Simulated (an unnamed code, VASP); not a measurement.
# Sn2Ge: VASP beside the unnamed code, part 2 of 2

Wanted: the spread between two codes on one cell, functional and k mesh. The cell is generated by rule, not measured, and may not be a known phase. The cell is taken from a series of runs on this material, whose earlier steps may have relaxed, scaled, displaced or heated it; both programs get it as it stands.

VASP 6.6.1 and the unnamed code.

So far. Step 2 (VASP: single point, LDA, pair 1): The run ends at a pressure of -1.07 GPa, with forces up to 1.1 eV/Å. Step 3 (unnamed code: single point, LDA, pair 1): The run ends at a pressure of -1.03 GPa, with forces up to 1.1 eV/Å.

The structure was built from a prototype and need not be the compound's stable phase.

## 5. The unnamed code: single point, LDA, pair 2

Level of this step: the unnamed code beside VASP: Kohn-Sham DFT, plane waves, LDA (unnamed code).

A single point takes one fixed geometry, so differences don't come from the geometry; what else differs is listed under the comparison.

The cell is taken from a series of runs on this material, whose earlier steps may have relaxed, scaled, displaced or heated it; both programs get it as it stands.

The input, input.yaml:

```yaml
crystal:
  lattice:
    - [5.87551948, 5.87551948, 0.0]
    - [5.87551948, 0.0, 5.87551948]
    - [5.87551948, 0.0, -5.87551948]
  atoms:
    - { symbol: Ge, position: [-0.030774521, 0.0153872605, -0.0153872605] }
    - { symbol: Ge, position: [0.030774521, 0.4846127395, 0.5153872605] }
    - { symbol: Ge, position: [0.469225479, 0.2653872605, 0.7346127395] }
    - { symbol: Ge, position: [0.530774521, 0.7346127395, 0.2653872605] }
    - { symbol: Sn, position: [0.2739076933, 0.0906389933, 0.9093610067] }
    - { symbol: Sn, position: [0.2260923067, 0.6593610067, 0.3406389933] }
    - { symbol: Sn, position: [0.7290933732, 0.1354533134, 0.8645466866] }
    - { symbol: Sn, position: [0.7709066268, 0.6145466866, 0.3854533134] }
    - { symbol: Sn, position: [0.2739076933, 0.6354533134, 0.9093610067] }
    - { symbol: Sn, position: [0.2260923067, 0.1145466866, 0.3406389933] }
    - { symbol: Sn, position: [0.8187220133, 0.0906389933, 0.3645466866] }
    - { symbol: Sn, position: [0.6812779867, 0.6593610067, 0.8854533134] }
kpoints:
  mp_grid: { grid: [6, 6, 6] }
hamiltonian:
  xc: lda
scf:
  occupations: { method: methfessel_paxton, width: 0.2 }
output:
  forces: true
  stress: true
  eigenvalues: true
```

The run is started by

```bash
$ dft run input.yaml --threads 8 --pin off --max-ram 14336MiB --backend cpu --events-out ev --progress --plain --runs-dir out
```

Numbers of over 12 decimals in the logs are rounded to 6 here.

Log:

```text
[...]
Crystal: 12 atoms, lattice volume = 405.666 Å³
Basis set: ecut = 420 eV, 7823 PW (Γ)
Bands: 101, of which v1, the nominal top of the filled ones, is band 84 counted from 1 (83 counted from 0)
Symmetry: 12 space group operations
[...]
k-points: 32 of 216
[...]
k-point 0: bands = [... 80 lower, 6.2063, 6.4367, 6.4367, 7.1220, 7.1332, 7.1362, 7.1362, 7.7419, ... 13 higher]
  k-point 1: bands = [... 80 lower, 6.1458, 6.2704, 6.5160, 6.6435, 6.7540, 7.1691, 7.4286, 7.6369, ... 13 higher]
  k-point 2: bands = [... 80 lower, 5.8203, 5.9131, 6.2192, 6.2542, 6.6150, 6.9359, 7.1870, 7.2355, ... 13 higher]
  k-point 31: bands = [... 80 lower, 5.5874, 5.5874, 5.7135, 5.7135, 6.2154, 6.5358, 6.9715, 6.9715, ... 13 higher]
[key lines of the parts left out:]
SCF converged after 8 iterations
Free energy (F): -63892.023488 eV
Fermi energy:    6.363512 eV
P = ⅓ Tr σ = -1.7417 GPa (-17.417 kbar)
```

The job ended after 12 s (8 threads of Arm Neoverse V2, shared host; peak memory 2.3 GiB).

The run ends at a pressure of -1.74 GPa, with forces up to 1.2 eV/Å.

## 6. VASP: single point, LDA, pair 2

The same cell, functional (in two slightly different forms), mesh and smearing now go to VASP, with its own data sets.

The input, INCAR:

```
SYSTEM = Sn2Ge
PREC = Accurate
ENCUT = 500
EDIFF = 1E-06
NELM = 120
ISMEAR = 1
SIGMA = 0.2
LREAL = .FALSE.
ALGO = Normal
GGA = PW92
NBANDS = 104
LORBIT = 11
LWAVE = .FALSE.
LCHARG = .FALSE.
ISIF = 2
LASPH = .TRUE.
GGA_COMPAT = .FALSE.
KPAR = 2
```

The input, POSCAR:

```
Sn2Ge
1.0
    5.8755194800      5.8755194800      0.0000000000
    5.8755194800      0.0000000000      5.8755194800
    5.8755194800      0.0000000000     -5.8755194800
Ge Sn
4 8
Direct
    0.9692254790      0.0153872605      0.9846127395
    0.0307745210      0.4846127395      0.5153872605
    0.4692254790      0.2653872605      0.7346127395
    0.5307745210      0.7346127395      0.2653872605
    0.2739076933      0.0906389933      0.9093610067
    0.2260923067      0.6593610067      0.3406389933
    0.7290933732      0.1354533134      0.8645466866
    0.7709066268      0.6145466866      0.3854533134
    0.2739076933      0.6354533134      0.9093610067
    0.2260923067      0.1145466866      0.3406389933
    0.8187220134      0.0906389933      0.3645466866
    0.6812779866      0.6593610067      0.8854533134
```

The input, KPOINTS:

```
Automatic mesh
0
Gamma
6 6 6
0 0 0
```

The projector-augmented-wave data sets are Ge_d and Sn_d (LDA family, release 64).

The run is started by

```bash
$ mpirun -np 2 vasp_std
```

Log:

```text
[banner, memory and clock lines left out]
running    2 mpi-ranks, on    1 nodes
[...]
[... a notice as in an earlier step ...]

 LDA part: xc-table for (Slater(with rela. corr.)+PW92), standard interpolation
 POSCAR, INCAR and KPOINTS ok, starting setup
[...]
entering main loop
       N       E                     dE             d eps       ncg     rms          rms(c)
DAV:   1     0.213042782025E+04    0.21304E+04   -0.76168E+04  8040   0.293E+03
DAV:   2     0.455428001105E+03   -0.16750E+04   -0.16131E+04  6656   0.912E+02
DAV:   3     0.215526760523E+01   -0.45327E+03   -0.43987E+03  6808   0.283E+02
DAV:   4    -0.482486486362E+02   -0.50404E+02   -0.49028E+02  7640   0.101E+02
[...]
DAV:  12    -0.495142952712E+02    0.27851E-05   -0.76220E-05  7600   0.107E-01    0.939E-03
DAV:  13    -0.495142987693E+02   -0.34980E-05   -0.41163E-05  6792   0.379E-02    0.351E-03
DAV:  14    -0.495142996092E+02   -0.83991E-06   -0.78150E-06  4968   0.130E-02
   1 F= -.49514300E+02 E0= -.49516256E+02  d E =0.586994E-02
```

OUTCAR, selected parts (step 6):

```text
  Total       -4.5291201     -4.5291201     -4.5291201      1.6266624     -1.6266624     -1.6266624
  in kB      -17.8877456    -17.8877456    -17.8877456      6.4244980     -6.4244980     -6.4244980
  external PRESSURE =     -17.8877456 kB  Pullay stress =       0.0000000 kB

 POSITION                                       TOTAL-FORCE (eV/Angst)
 -----------------------------------------------------------------------------------
     11.57022      5.69470     -5.69470         0.501436      0.501436     -0.501436
      6.05634      0.18082     -0.18082         0.261054      0.261054     -0.261054
      8.63246      2.75694     -2.75694        -0.261054     -0.261054      0.261054
      8.99410      3.11858      2.75694        -0.501436     -0.501436      0.501436
      7.48487      1.60935     -4.81042         0.325129      0.325129     -0.859911
      7.20393      1.32841      1.87266        -0.325129     -0.325129      0.859911
     10.15932      4.28380     -4.28380        -0.681903     -0.681903      0.681903
     10.40500      4.52948      1.34604         0.681903      0.681903     -0.681903
     10.68594      1.60935     -1.60935         0.859911      0.325129     -0.325129
      4.00286      1.32841     -1.32841        -0.859911     -0.325129      0.325129
      7.48487      4.81042     -1.60935         0.325129      0.859911     -0.325129
     13.07945      4.00286     -1.32841        -0.325129     -0.859911      0.325129
 -----------------------------------------------------------------------------------
    total drift:                               -0.000000     -0.000000      0.000000

  FREE ENERGIE OF THE ION-ELECTRON SYSTEM (eV)
  ---------------------------------------------------
  free  energy   TOTEN  =       -49.5142996092 eV

  energy  without entropy=      -49.5201695524  energy(sigma->0) =      -49.51625626

[... 2 parts as in an earlier step ...]

[... 1 further part left out ...]
[key lines of the parts left out:]
E-fermi :   4.1372
```

The run ends at a pressure of -1.79 GPa, with forces up to 1.2 eV/Å.

## 7. Differences

Compared:

```
      quantity  unnamed  VASP  difference
pressure (GPa)   -1.74  -1.79       +0.05
```

Forces on 7 of the 12 atoms, those with the largest forces and the largest differences (eV/Å; atoms numbered as in POSCAR):

```csv
atom,"unnamed code x, y, z","VASP x, y, z"
Sn5,"0.323, 0.323, -0.856","0.325, 0.325, -0.860"
Sn6,"-0.323, -0.323, 0.856","-0.325, -0.325, 0.860"
Sn7,"-0.681, -0.681, 0.681","-0.682, -0.682, 0.682"
Sn8,"0.681, 0.681, -0.681","0.682, 0.682, -0.682"
Sn10,"-0.856, -0.323, 0.323","-0.860, -0.325, 0.325"
Sn11,"0.323, 0.856, -0.323","0.325, 0.860, -0.325"
Sn12,"-0.323, -0.856, 0.323","-0.325, -0.860, 0.325"
```

The forces differ by 2.3 meV/Å r.m.s., which is 0.4 % of the r.m.s. force of 0.538 eV/Å (both taken over all components).

## 8. The unnamed code: single point, LDA, pair 3

With cell and atoms fixed, the geometry can't cause a difference; cores, projectors, grids and the points listed under the comparison can.

The cell is taken from a series of runs on this material, whose earlier steps may have relaxed, scaled, displaced or heated it; both programs get it as it stands.

The input, input.yaml:

```yaml
crystal:
  lattice:
    - [5.87551948, 5.87551948, 0.0]
    - [5.87551948, 0.0, 5.87551948]
    - [5.87551948, 0.0, -5.87551948]
  atoms:
    - { symbol: Ge, position: [-0.0410326947, 0.0205163474, -0.0205163474] }
    - { symbol: Ge, position: [0.0410326947, 0.4794836526, 0.5205163474] }
    - { symbol: Ge, position: [0.4589673053, 0.2705163474, 0.7294836526] }
    - { symbol: Ge, position: [0.5410326947, 0.7294836526, 0.2705163474] }
    - { symbol: Sn, position: [0.2818769244, 0.0791853244, 0.9208146756] }
    - { symbol: Sn, position: [0.2181230756, 0.6708146756, 0.3291853244] }
    - { symbol: Sn, position: [0.7221244977, 0.1389377512, 0.8610622488] }
    - { symbol: Sn, position: [0.7778755023, 0.6110622488, 0.3889377512] }
    - { symbol: Sn, position: [0.2818769244, 0.6389377512, 0.9208146756] }
    - { symbol: Sn, position: [0.2181230756, 0.1110622488, 0.3291853244] }
    - { symbol: Sn, position: [0.8416293511, 0.0791853244, 0.3610622488] }
    - { symbol: Sn, position: [0.6583706489, 0.6708146756, 0.8889377512] }
kpoints:
  mp_grid: { grid: [6, 6, 6] }
hamiltonian:
  xc: lda
scf:
  occupations: { method: methfessel_paxton, width: 0.2 }
output:
  forces: true
  stress: true
  eigenvalues: true
```

The run is started by

```bash
$ dft run input.yaml --threads 8 --pin off --max-ram 14336MiB --backend cpu --events-out ev --progress --plain --runs-dir out
```

Log:

```text
[...]
Crystal: 12 atoms, lattice volume = 405.666 Å³
Basis set: ecut = 420 eV, 7823 PW (Γ)
Bands: 101, of which v1, the nominal top of the filled ones, is band 84 counted from 1 (83 counted from 0)
Symmetry: 12 space group operations
[...]
k-points: 32 of 216
[...]
k-point 0: bands = [... 80 lower, 6.1300, 6.4724, 6.4724, 6.6416, 6.8696, 7.1383, 7.1383, 7.7191, ... 13 higher]
  k-point 1: bands = [... 80 lower, 6.1600, 6.1954, 6.2959, 6.5946, 6.7926, 7.1242, 7.2153, 7.5132, ... 13 higher]
  k-point 2: bands = [... 80 lower, 5.7296, 5.8518, 6.2565, 6.2790, 6.6983, 7.0867, 7.1021, 7.1791, ... 13 higher]
  k-point 31: bands = [... 80 lower, 5.7174, 5.7174, 5.7333, 5.7333, 6.0425, 6.6728, 6.6728, 6.9189, ... 13 higher]
[key lines of the parts left out:]
SCF converged after 8 iterations
Free energy (F): -63892.691943 eV
Fermi energy:    6.324150 eV
P = ⅓ Tr σ = -2.1991 GPa (-21.991 kbar)
```

Wall time 11 s (8 threads of Arm Neoverse V2, shared host); peak memory 2.3 GiB.

The run ends at a pressure of -2.20 GPa, with forces up to 1.8 eV/Å.

## 9. VASP: single point, LDA, pair 3

The same cell, functional (in two slightly different forms), mesh and smearing now go to VASP, with its own data sets.

INCAR is that of step 6.

The input, POSCAR:

```
Sn2Ge
1.0
    5.8755194800      5.8755194800      0.0000000000
    5.8755194800      0.0000000000      5.8755194800
    5.8755194800      0.0000000000     -5.8755194800
Ge Sn
4 8
Direct
    0.9589673054      0.0205163474      0.9794836526
    0.0410326948      0.4794836526      0.5205163474
    0.4589673054      0.2705163474      0.7294836526
    0.5410326948      0.7294836526      0.2705163474
    0.2818769245      0.0791853244      0.9208146756
    0.2181230757      0.6708146756      0.3291853244
    0.7221244978      0.1389377512      0.8610622488
    0.7778755024      0.6110622488      0.3889377512
    0.2818769245      0.6389377512      0.9208146756
    0.2181230757      0.1110622488      0.3291853244
    0.8416293513      0.0791853244      0.3610622488
    0.6583706489      0.6708146756      0.8889377512
```

KPOINTS is that of step 6.

The run is started by

```bash
$ mpirun -np 2 vasp_std
```

Log:

```text
[... set-up lines as in an earlier step ...]
 entering main loop
       N       E                     dE             d eps       ncg     rms          rms(c)
DAV:   1     0.212402664202E+04    0.21240E+04   -0.76072E+04  8048   0.291E+03
DAV:   2     0.453084621649E+03   -0.16709E+04   -0.16104E+04  6656   0.908E+02
DAV:   3     0.103781091960E+01   -0.45205E+03   -0.43895E+03  6824   0.282E+02
DAV:   4    -0.488561421477E+02   -0.49894E+02   -0.48624E+02  7616   0.100E+02
[...]
DAV:  12    -0.501856300904E+02    0.45071E-05   -0.43707E-05  7416   0.480E-02    0.795E-03
DAV:  13    -0.501856314486E+02   -0.13581E-05   -0.97941E-06  5960   0.230E-02    0.288E-03
DAV:  14    -0.501856317732E+02   -0.32465E-06   -0.37678E-06  5000   0.966E-03
   1 F= -.50185632E+02 E0= -.50184331E+02  d E =-.390207E-02
```

Hardware: 2 MPI ranks of AMD EPYC 7R43 (Zen 3), shared host.

OUTCAR, selected parts (step 9):

```text
  Total       -5.6714583     -5.6714583     -5.6714583      1.9616972     -1.9616972     -1.9616972
  in kB      -22.3994070    -22.3994070    -22.3994070      7.7477172     -7.7477172     -7.7477172
  external PRESSURE =     -22.3994070 kB  Pullay stress =       0.0000000 kB

 POSITION                                       TOTAL-FORCE (eV/Angst)
 -----------------------------------------------------------------------------------
     11.50995      5.63443     -5.63443         1.033744      1.033744     -1.033744
      6.11661      0.24109     -0.24109         0.154379      0.154379     -0.154379
      8.57219      2.69667     -2.69667        -0.154379     -0.154379      0.154379
      9.05437      3.17885      2.69667        -1.033744     -1.033744      1.033744
      7.53169      1.65617     -4.94501         0.190306      0.190306     -0.375387
      7.15711      1.28159      2.00725        -0.190306     -0.190306      0.375387
     10.11838      4.24286     -4.24286        -0.927001     -0.927001      0.927001
     10.44594      4.57042      1.30510         0.927001      0.927001     -0.927001
     10.82053      1.65617     -1.65617         0.375387      0.190306     -0.190306
      3.86827      1.28159     -1.28159        -0.375387     -0.190306      0.190306
      7.53169      4.94501     -1.65617         0.190306      0.375387     -0.190306
     13.03263      3.86827     -1.28159        -0.190306     -0.375387      0.190306
 -----------------------------------------------------------------------------------
    total drift:                               -0.000001     -0.000000     -0.000001

  FREE ENERGIE OF THE ION-ELECTRON SYSTEM (eV)
  ---------------------------------------------------
  free  energy   TOTEN  =       -50.1856317732 eV

  energy  without entropy=      -50.1817297070  energy(sigma->0) =      -50.18433108

[... 2 parts as in an earlier step ...]

[... 1 further part left out ...]
[key lines of the parts left out:]
E-fermi :   4.0969
```

The run ends at a pressure of -2.24 GPa, with forces up to 1.8 eV/Å.

## 10. Differences

Both answers:

| quantity | unnamed code | VASP | difference |
| --- | --- | --- | --- |
| pressure (GPa) | -2.20 | -2.24 | +0.04 |

Forces on 7 of the 12 atoms, those with the largest forces and the largest differences (eV/Å; atoms numbered as in POSCAR):

```csv
atom,"unnamed code x, y, z","VASP x, y, z"
Ge1,"1.030, 1.030, -1.030","1.034, 1.034, -1.034"
Ge4,"-1.030, -1.030, 1.030","-1.034, -1.034, 1.034"
Sn5,"0.188, 0.188, -0.376","0.190, 0.190, -0.375"
Sn6,"-0.188, -0.188, 0.376","-0.190, -0.190, 0.375"
Sn7,"-0.926, -0.926, 0.926","-0.927, -0.927, 0.927"
Sn8,"0.926, 0.926, -0.926","0.927, 0.927, -0.927"
Sn10,"-0.376, -0.188, 0.188","-0.375, -0.190, 0.190"
```

The forces differ by 2.1 meV/Å r.m.s., which is 0.3 % of the r.m.s. force of 0.601 eV/Å (both taken over all components).

## 11. Outcome

| Item | Value |
| --- | --- |
| r.m.s. force difference (single point, LDA, pair 1) | 0.43 % of the r.m.s. force |
| r.m.s. force difference (single point, LDA, pair 2) | 0.43 % of the r.m.s. force |
| r.m.s. force difference (single point, LDA, pair 3) | 0.35 % of the r.m.s. force |

In words: The r.m.s. force difference is 0.43 % of the r.m.s. force (single point, LDA, pair 1), within the 3 % picked in this series as the mark of a large difference. How closely two codes agree says nothing of how well the functional describes the real material.

[Lines on the potential files, build, host, timing and source positions are cut from VASP's logs without a mark.]

[Logs are printed without paths, hosts, clocks, repeated set-up lines and the standing remarks that a program may print on its own settings, such as how far it seeks lower states.]

[Hosts, paths, dates, database ids (printed as entryN), source tags and the programs' standing remarks are cut or masked in the printed files.]

[VASP runs that did not converge can be left out without a line of their own.]
